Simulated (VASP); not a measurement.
# CaCdSO: structure and properties in VASP, part 5 of 9

Aim: relax CaCdSO, then compute properties on the relaxed cell. The cell is invented: it takes the structure of a Materials Project entry for Cd2TeS (space group 156 there), with some of its atoms replaced by other elements, volume scaled by an estimate. It may not be a known or stable phase. The atoms of the start are displaced at random from the sites of a P3m1 cell.

VASP 6.6.1, plane waves and PAW; the level of theory is named at each step.

So far, gap on the k-mesh (eV): step 3 (rough relaxation of the start cell) 0.440; step 4 (relaxing cell and atoms (PW91)) 0.438; step 5 (single point with fields (PW91)) 0.438; step 7 (density of states (PW91)) 0.437.

The structure was built from a prototype and need not be the compound's stable phase.

## (8) Elastic constants (PW91)

Level of this step: PW91; plane waves and PAW (Cd, Ca_sv, S, O); invented cell (VASP).

IBRION = 6 with ISIF = 3 strains the cell both ways at fixed fractional positions, and adds the ions' share afterwards from the force constants. Stress converges slowly with the basis, so the cutoff is raised.

Input file INCAR:

```
SYSTEM = CaCdSO
PREC = Accurate
ENCUT = 560
EDIFF = 1E-07
NELM = 100
ISMEAR = -1
SIGMA = 0.05
LREAL = .FALSE.
ALGO = Normal
GGA = 91
NBANDS = 23
LORBIT = 11
LWAVE = .FALSE.
LCHARG = .FALSE.
KPAR = 2
IBRION = 6
NFREE = 2
POTIM = 0.015
ISIF = 3
NSW = 1
```

Input file POSCAR:

```
CaCdSO
1.0
    3.9936749257      0.0040281019      0.0069132978
   -1.9932527652      3.4498953505      0.0020860786
    0.0103428554      0.0070203426      6.6224962385
Cd Ca S O
1 1 1 1
Direct
    0.6665824043      0.3379400382      0.5222417658
    0.9972965735      0.0019716231      0.9575065359
    0.6615469554      0.3338062330      0.1450350425
    0.9975140668      0.0030691058      0.6235846559
```

Input file KPOINTS:

```
Automatic mesh
0
Gamma
8 8 4
0 0 0
```

The projector-augmented-wave data sets are Cd, Ca_sv, S and O (PBE family, release 64).

Run with:

```
$ mpirun -np 2 vasp_std
```

Log:

```text
[... set-up lines as in an earlier step ...]
 entering main loop
       N       E                     dE             d eps       ncg     rms          rms(c)
DAV:   1     0.281843504732E+03    0.28184E+03   -0.16977E+04  6072   0.146E+03
DAV:   2    -0.130264982857E+00   -0.28197E+03   -0.27044E+03  6886   0.376E+02
DAV:   3    -0.199530204748E+02   -0.19823E+02   -0.19630E+02  7873   0.943E+01
DAV:   4    -0.210488786824E+02   -0.10959E+01   -0.10945E+01 10551   0.158E+01
DAV:   5    -0.210550989493E+02   -0.62203E-02   -0.62198E-02  7910   0.144E+00    0.109E+01
DAV:   6    -0.177921595655E+02    0.32629E+01   -0.16297E+01  9168   0.456E+01    0.816E+00
DAV:   7    -0.174469106232E+02    0.34525E+00   -0.24475E+00  7821   0.107E+01    0.480E+00
DAV:   8    -0.173500067150E+02    0.96904E-01   -0.53880E-01  7734   0.529E+00    0.147E+00
DAV:   9    -0.173521811327E+02   -0.21744E-02   -0.64080E-02  7193   0.195E+00    0.481E-01
DAV:  10    -0.173528461143E+02   -0.66498E-03   -0.61396E-03  8109   0.441E-01    0.301E-01
DAV:  11    -0.173538049875E+02   -0.95887E-03   -0.12668E-03  8157   0.308E-01    0.132E-01
DAV:  12    -0.173541700352E+02   -0.36505E-03   -0.95057E-04  7258   0.187E-01    0.456E-02
DAV:  13    -0.173542087678E+02   -0.38733E-04   -0.78227E-05  7689   0.756E-02    0.277E-02
DAV:  14    -0.173542201058E+02   -0.11338E-04   -0.16845E-05  8276   0.261E-02    0.871E-03
DAV:  15    -0.173542222755E+02   -0.21698E-05   -0.36514E-06  7416   0.110E-02    0.209E-03
DAV:  16    -0.173542226028E+02   -0.32727E-06   -0.54931E-07  6538   0.396E-03    0.190E-03
DAV:  17    -0.173542225382E+02    0.64639E-07   -0.60875E-08  5649   0.193E-03
   1 F= -.17354223E+02 E0= -.17354060E+02  d E =-.325719E-03
 Found    12 degrees of freedom:
 Adding 6 more for cell shape distortion
 Finite differences POTIM= 0.01500 DOF=  18
 bond charge predicted
       N       E                     dE             d eps       ncg     rms          rms(c)
DAV:   1    -0.174377789093E+02   -0.83556E-01   -0.31104E+00  6093   0.154E+01    0.216E+00
DAV:   2    -0.173674313198E+02    0.70348E-01   -0.22249E-01  7979   0.440E+00    0.869E-01
DAV:   3    -0.173529333835E+02    0.14498E-01   -0.27055E-02  9126   0.166E+00    0.614E-01
DAV:   4    -0.173494694282E+02    0.34640E-02   -0.91779E-03  9486   0.667E-01    0.320E-01
DAV:   5    -0.173488900804E+02    0.57935E-03   -0.20558E-03 12000   0.292E-01    0.122E-01
DAV:   6    -0.173488938278E+02   -0.37475E-05   -0.28133E-04  8746   0.134E-01    0.353E-02
DAV:   7    -0.173488941101E+02   -0.28228E-06   -0.35853E-05  9873   0.461E-02    0.116E-02
DAV:   8    -0.173488939718E+02    0.13831E-06   -0.32475E-06  7444   0.142E-02    0.256E-03
DAV:   9    -0.173488942081E+02   -0.23630E-06   -0.36639E-07  7045   0.554E-03    0.106E-03
DAV:  10    -0.173488942564E+02   -0.48291E-07   -0.42959E-08  5234   0.164E-03
   2 F= -.17348894E+02 E0= -.17348710E+02  d E =-.368063E-03
[... from here on, the cycles between the ionic steps are left out ...]
   3 F= -.17348615E+02 E0= -.17348462E+02  d E =-.305513E-03
   4 F= -.17349013E+02 E0= -.17348831E+02  d E =-.364324E-03
   5 F= -.17348307E+02 E0= -.17348152E+02  d E =-.309253E-03
   6 F= -.17345113E+02 E0= -.17344863E+02  d E =-.499337E-03
   7 F= -.17344448E+02 E0= -.17344341E+02  d E =-.213541E-03
   8 F= -.17352405E+02 E0= -.17352235E+02  d E =-.339468E-03
   9 F= -.17352466E+02 E0= -.17352299E+02  d E =-.333842E-03
  10 F= -.17352561E+02 E0= -.17352398E+02  d E =-.326410E-03
  11 F= -.17352745E+02 E0= -.17352581E+02  d E =-.326614E-03
  12 F= -.17352561E+02 E0= -.17352398E+02  d E =-.327016E-03
  13 F= -.17352731E+02 E0= -.17352567E+02  d E =-.327532E-03
  14 F= -.17354102E+02 E0= -.17353940E+02  d E =-.324177E-03
  15 F= -.17354103E+02 E0= -.17353940E+02  d E =-.325859E-03
  16 F= -.17354079E+02 E0= -.17353917E+02  d E =-.324304E-03
  17 F= -.17354103E+02 E0= -.17353940E+02  d E =-.325741E-03
  18 F= -.17353491E+02 E0= -.17353259E+02  d E =-.463993E-03
  19 F= -.17353282E+02 E0= -.17353169E+02  d E =-.225437E-03
  20 F= -.17353508E+02 E0= -.17353345E+02  d E =-.326267E-03
  21 F= -.17353556E+02 E0= -.17353393E+02  d E =-.325292E-03
  22 F= -.17353612E+02 E0= -.17353449E+02  d E =-.326388E-03
  23 F= -.17353456E+02 E0= -.17353294E+02  d E =-.325370E-03
  24 F= -.17352965E+02 E0= -.17352861E+02  d E =-.209079E-03
  25 F= -.17352933E+02 E0= -.17352683E+02  d E =-.500325E-03
  26 F= -.17353596E+02 E0= -.17353433E+02  d E =-.325311E-03
  27 F= -.17353596E+02 E0= -.17353433E+02  d E =-.326198E-03
  28 F= -.17353538E+02 E0= -.17353376E+02  d E =-.325226E-03
  29 F= -.17353657E+02 E0= -.17353494E+02  d E =-.326101E-03
  30 F= -.17353033E+02 E0= -.17352849E+02  d E =-.366879E-03
  31 F= -.17353180E+02 E0= -.17353035E+02  d E =-.290292E-03
  32 F= -.17354079E+02 E0= -.17353916E+02  d E =-.325873E-03
  33 F= -.17354032E+02 E0= -.17353870E+02  d E =-.324286E-03
  34 F= -.17354036E+02 E0= -.17353873E+02  d E =-.325742E-03
  35 F= -.17354056E+02 E0= -.17353893E+02  d E =-.324382E-03
  36 F= -.17353253E+02 E0= -.17353097E+02  d E =-.312728E-03
 Finite differences progress:
  Degree of freedom:  18/ 18
  Displacement:        1/  2
  Total:              35/ 36
 bond charge predicted
       N       E                     dE             d eps       ncg     rms          rms(c)
DAV:   1    -0.173498821514E+02    0.33711E-02   -0.51569E+00  6080   0.122E+01    0.297E-01
DAV:   2    -0.173537250086E+02   -0.38429E-02   -0.47109E-02  7717   0.126E+00    0.137E-01
DAV:   3    -0.173534112202E+02    0.31379E-03   -0.14022E-03  9560   0.224E-01    0.794E-02
DAV:   4    -0.173533289592E+02    0.82261E-04   -0.45539E-04  7858   0.145E-01    0.243E-02
DAV:   5    -0.173533349883E+02   -0.60291E-05   -0.65955E-05  6961   0.574E-02    0.155E-02
DAV:   6    -0.173533361481E+02   -0.11598E-05   -0.87983E-06  9721   0.197E-02    0.723E-03
DAV:   7    -0.173533354845E+02    0.66358E-06   -0.31631E-06  7465   0.129E-02    0.170E-03
DAV:   8    -0.173533356002E+02   -0.11561E-06   -0.65343E-07  6877   0.461E-03    0.798E-04
DAV:   9    -0.173533356004E+02   -0.25329E-09   -0.37858E-08  4989   0.124E-03
  37 F= -.17353336E+02 E0= -.17353166E+02  d E =-.339325E-03
 Finite differences progress:
  Degree of freedom:  18/ 18
  Displacement:        2/  2
  Total:              36/ 36
```

Run time: 23 min. Hardware: 2 MPI ranks of Intel Xeon 6975P-C (Granite Rapids), shared host; peak memory 1.2 GiB; 46 min of CPU time.

OUTCAR, selected parts (step 8):

```text
   ENCUT  =  560.0 eV  41.16 Ry    6.42 a.u.   7.71  7.69 12.78*2*pi/ulx,y,z

   NELECT =      34.0000    total number of electrons

 E-fermi :   0.7816

 k-point     1 :       0.0000    0.0000    0.0000
  band No.  band energies     occupation
    ...
     13      -0.2146      2.00000
     14      -0.2107      2.00000
     15      -0.1426      2.00000
     16       0.3768      1.99939
     17       0.3880      1.99924
     18       0.9090      0.14517
     19       6.3159      0.00000
     20       6.3415      0.00000
     21       6.6950      0.00000
     22       7.1284      0.00000
    ...

  Total       -0.0061860      0.0101026     -0.1428867     -0.0030829     -0.0055356     -0.0054619
  in kB       -0.1085595      0.1772940     -2.5075573     -0.0541027     -0.0971456     -0.0958518
  external PRESSURE =      -0.8129410 kB  Pullay stress =       0.0000000 kB

 POSITION                                       TOTAL-FORCE (eV/Angst)
 -----------------------------------------------------------------------------------
      1.99391      1.17221      3.46386        -0.000362     -0.000800     -0.005623
      3.98885      0.01754      6.34798        -0.001776      0.004739     -0.074889
      1.97814      1.15528      0.96576        -0.000005     -0.003432     -0.037889
      3.98408      0.01898      4.12159         0.002143     -0.000508      0.118402
 -----------------------------------------------------------------------------------
    total drift:                               -0.000224     -0.000276      0.000330

  FREE ENERGIE OF THE ION-ELECTRON SYSTEM (eV)
  ---------------------------------------------------
  free  energy   TOTEN  =       -17.3533356004 eV

  energy  without entropy=      -17.3529962759  energy(sigma->0) =      -17.35316594

  SYMMETRIZED ELASTIC MODULI (kBar)
 Direction    XX          YY          ZZ          XY          YZ          ZX
 --------------------------------------------------------------------------------
 XX         857.8079    301.3287    336.3592     -4.5464    107.0212      3.8907
 YY         301.3287    870.1455    333.2629     -2.0986   -103.2311      1.8791
 ZZ         336.3592    333.2629   1473.3256      0.9908      4.1761      5.0340
 XY          -4.5464     -2.0986      0.9908    278.5199      1.0557    106.6535
 YZ         107.0212   -103.2311      4.1761      1.0557    244.8838      0.7156
 ZX           3.8907      1.8791      5.0340    106.6535      0.7156    245.6799
 --------------------------------------------------------------------------------

 Eigenvectors and eigenvalues of the dynamical matrix
 ----------------------------------------------------

   1 f  =   12.502572 THz    78.555978 2PiTHz  417.040920 cm-1    51.706461 meV
             X         Y         Z           dx          dy          dz
      1.993915  1.172209  3.463857    -0.000821   -0.000676    0.019654
      3.988852  0.017541  6.347982    -0.001151    0.000349   -0.468769
      1.978143  1.155280  0.965764    -0.000271   -0.000945   -0.128894
      3.984079  0.018984  4.136590     0.004113    0.002738    0.873629

   2 f  =    9.772992 THz    61.405520 2PiTHz  325.991923 cm-1    40.417829 meV
             X         Y         Z           dx          dy          dz
      1.993915  1.172209  3.463857    -0.001611   -0.001766   -0.115318
      3.988852  0.017541  6.347982    -0.007726   -0.003056   -0.487848
      1.978143  1.155280  0.965764     0.010446    0.006019    0.854855
      3.984079  0.018984  4.136590     0.001719    0.000908   -0.133062

   3 f  =    8.851833 THz    55.617705 2PiTHz  295.265353 cm-1    36.608222 meV
             X         Y         Z           dx          dy          dz
      1.993915  1.172209  3.463857     0.009945    0.006560   -0.001154
      3.988852  0.017541  6.347982    -0.570839   -0.376810    0.009638
      1.978143  1.155280  0.965764     0.608425    0.401546   -0.010887
      3.984079  0.018984  4.136590     0.015966    0.010715    0.003519

[...]
1.978143  1.155280  0.965764    -0.002223   -0.003221    0.304029
      3.984079  0.018984  4.136590     0.025727    0.034231    0.373144

   6 f  =    5.144110 THz    32.321394 2PiTHz  171.589028 cm-1    21.274319 meV
             X         Y         Z           dx          dy          dz
      1.993915  1.172209  3.463857    -0.090917    0.244710   -0.016100
      3.988852  0.017541  6.347982    -0.027381    0.076391    0.013681
      1.978143  1.155280  0.965764    -0.032189    0.090458    0.007638
      3.984079  0.018984  4.136590     0.328321   -0.898690    0.010226

   7 f  =    4.938795 THz    31.031361 2PiTHz  164.740452 cm-1    20.425204 meV
             X         Y         Z           dx          dy          dz
      1.993915  1.172209  3.463857     0.237917    0.085504   -0.024355
      3.988852  0.017541  6.347982     0.083318    0.030714    0.019291
      1.978143  1.155280  0.965764     0.097498    0.036402    0.012800
      3.984079  0.018984  4.136590    -0.899078   -0.327956    0.018505

   8 f  =    1.410083 THz     8.859814 2PiTHz   47.035315 cm-1     5.831633 meV
             X         Y         Z           dx          dy          dz
      1.993915  1.172209  3.463857     0.202233    0.586943   -0.004212
      3.988852  0.017541  6.347982    -0.178437   -0.535124    0.003158
      1.978143  1.155280  0.965764    -0.171150   -0.513191    0.005278
      3.984079  0.018984  4.136590     0.013937    0.059074    0.002332

   9 f  =    1.389189 THz     8.728529 2PiTHz   46.338343 cm-1     5.745220 meV
             X         Y         Z           dx          dy          dz
      1.993915  1.172209  3.463857     0.575734   -0.185961   -0.003381
      3.988852  0.017541  6.347982    -0.542228    0.187485    0.000700
      1.978143  1.155280  0.965764    -0.519301    0.179338    0.001442
      3.984079  0.018984  4.136590     0.049748   -0.021513    0.000139

  10 f/i=    0.008419 THz     0.052898 2PiTHz    0.280825 cm-1     0.034818 meV
             X         Y         Z           dx          dy          dz
      1.993915  1.172209  3.463857    -0.249614    0.063019    0.703882
      3.988852  0.017541  6.347982    -0.148282    0.037056    0.419424
      1.978143  1.155280  0.965764    -0.132590    0.032928    0.375495
      3.984079  0.018984  4.136590    -0.093587    0.023930    0.264582

  11 f/i=    0.012511 THz     0.078607 2PiTHz    0.417311 cm-1     0.051740 meV
             X         Y         Z           dx          dy          dz
      1.993915  1.172209  3.463857    -0.692796    0.140962   -0.256599
      3.988852  0.017541  6.347982    -0.409002    0.077819   -0.153039
      1.978143  1.155280  0.965764    -0.365568    0.069420   -0.136976
      3.984079  0.018984  4.136590    -0.261302    0.052170   -0.096637

  12 f/i=    0.022230 THz     0.139677 2PiTHz    0.741523 cm-1     0.091937 meV
             X         Y         Z           dx          dy          dz
      1.993915  1.172209  3.463857     0.142261    0.727714   -0.012217
      3.988852  0.017541  6.347982     0.096819    0.443242   -0.007246
      1.978143  1.155280  0.965764     0.087041    0.396702   -0.006531
      3.984079  0.018984  4.136590     0.055882    0.275717   -0.004601

 ELASTIC MODULI CONTR FROM IONIC RELAXATION (kBar)
 Direction    XX          YY          ZZ          XY          YZ          ZX
 --------------------------------------------------------------------------------
 XX        -251.0068     91.3477     95.5611      1.8704   -162.8150     -0.1659
 YY          91.3477   -255.9667     95.5936     -0.1630    164.3873      1.8154
 ZZ          95.5611     95.5936   -446.2408     -0.3228     -0.3595     -0.8319
 XY           1.8704     -0.1630     -0.3228   -170.7138     -0.7602   -165.9288
 YZ        -162.8150    164.3873     -0.3595     -0.7602   -184.6401     -0.0605
 ZX          -0.1659      1.8154     -0.8319   -165.9288     -0.0605   -187.5565
 --------------------------------------------------------------------------------

 TOTAL ELASTIC MODULI (kBar)
 Direction    XX          YY          ZZ          XY          YZ          ZX
 --------------------------------------------------------------------------------
 XX         606.8011    392.6763    431.9203     -2.6759    -55.7938      3.7248
 YY         392.6763    614.1788    428.8565     -2.2616     61.1563      3.6945
 ZZ         431.9203    428.8565   1027.0849      0.6680      3.8166      4.2022
 XY          -2.6759     -2.2616      0.6680    107.8061      0.2955    -59.2753
 YZ         -55.7938     61.1563      3.8166      0.2955     60.2437      0.6550
 ZX           3.7248      3.6945      4.2022    -59.2753      0.6550     58.1233
 --------------------------------------------------------------------------------

[... 5 parts as in an earlier step ...]

[... 11 further parts left out ...]
```

CONTCAR:

```
CaCdSO
   1.00000000000000
     3.9936749257000002    0.0040281019000000    0.0069132978000000
    -1.9932527652000001    3.4498953504999998    0.0020860786000000
     0.0103428554000000    0.0070203426000000    6.6224962385000001
  Cd              Ca              S               O
     1     1     1     1
Direct
     0.6665824043000015    0.3379400382000028    0.5222417657999969
     0.9972965735000017    0.0019716230999975    0.9575065359000021
     0.6615469553999986    0.3338062329999971    0.1450350424999982
     0.9975222284587612    0.0030737054522094    0.6213196389820540
```

The last energy, forces, stress and levels in OUTCAR belong to the last displaced cell, not to the cell of POSCAR.

Numbers from this step:

| Item | Value |
| --- | --- |
| bands | 23 |
| irreducible k-points | 132 |
| pressure of the cell | 0.001350 GPa |
| largest force of the cell | 0.005745 eV/Å |
| mechanically stable | yes |
| bulk modulus (Voigt) | 52.83 GPa |
| shear modulus (Voigt) | 11.15 GPa |
| bulk modulus (Hill) | 51.09 GPa |
| shear modulus (Hill) | 7.676 GPa |
| Young's modulus | 21.93 GPa |
| Poisson's ratio | 0.4285 |

Elastic constants with relaxed ions, Voigt order xx yy zz yz xz xy (GPa):

```
 60.7  39.3  43.2  -5.6   0.4  -0.3
 39.3  61.4  42.9   6.1   0.4  -0.2
 43.2  42.9 102.7   0.4   0.4   0.1
 -5.6   6.1   0.4   6.0   0.1   0.0
  0.4   0.4   0.4   0.1   5.8  -5.9
 -0.3  -0.2   0.1   0.0  -5.9  10.8
```

Elastic constants with clamped ions, Voigt order xx yy zz yz xz xy (GPa):

```
 85.8  30.1  33.6  10.7   0.4  -0.5
 30.1  87.0  33.3 -10.3   0.2  -0.2
 33.6  33.3 147.3   0.4   0.5   0.1
 10.7 -10.3   0.4  24.5   0.1   0.1
  0.4   0.2   0.5   0.1  24.6  10.7
 -0.5  -0.2   0.1   0.1  10.7  27.9
```

Transverse limit, no LO-TO splitting. Modes at Γ, with each element's share of the kinetic energy:

```csv
mode,frequency (cm⁻¹),Cd %,Ca %,S %,O %
1,-0.7,55,21,16,8
2,-0.4,57,20,16,8
3,-0.3,56,20,16,8
4,46.3,37,33,30,0
5,47.0,39,32,29,0
6,164.7,6,1,1,92
7,171.6,7,1,1,92
8,197.3,42,34,9,14
9,294.4,0,47,53,0
10,295.3,0,47,53,0
11,326.0,1,24,73,2
12,417.0,0,22,2,76
```

Displacements in mode 4 (46.3 cm⁻¹), the largest set to 1:
```
Cd1  0.59 -0.19  0.00
Ca2 -0.93  0.32  0.00
S3  -1.00  0.35  0.00
O4   0.14 -0.06  0.00
```

Displacements in mode 10 (295.3 cm⁻¹), the largest set to 1:
```
Cd1  0.01  0.01  0.00
Ca2 -0.84 -0.55  0.01
S3   1.00  0.66 -0.02
O4   0.04  0.02  0.01
```

B/G is 6.66, which by Pugh's rule of thumb (1.75, made for nearly isotropic solids) points to a ductile solid. With the density of 3.65 g/cm³ the Hill moduli give sound speeds of 4.10 km/s (longitudinal) and 1.45 km/s (transverse), and from their mean a Debye temperature of 173 K.

[end of part 5 of 9]

[Lines on the potential files, build, host, timing and source positions are cut from VASP's logs without a mark.]

[Logs are printed without paths, hosts, clocks, repeated set-up lines and the standing remarks that a program may print on its own settings, such as how far it seeks lower states.]

[Hosts, paths, dates, database ids (printed as entryN), source tags and the programs' standing remarks are cut or masked in the printed files.]

[A measured line is paired with the nearest computed mode of its activity, which favours agreement.]

[In band tables of VASP the shares of atoms and orbitals are scaled to a sum of 1 inside the atoms' spheres.]
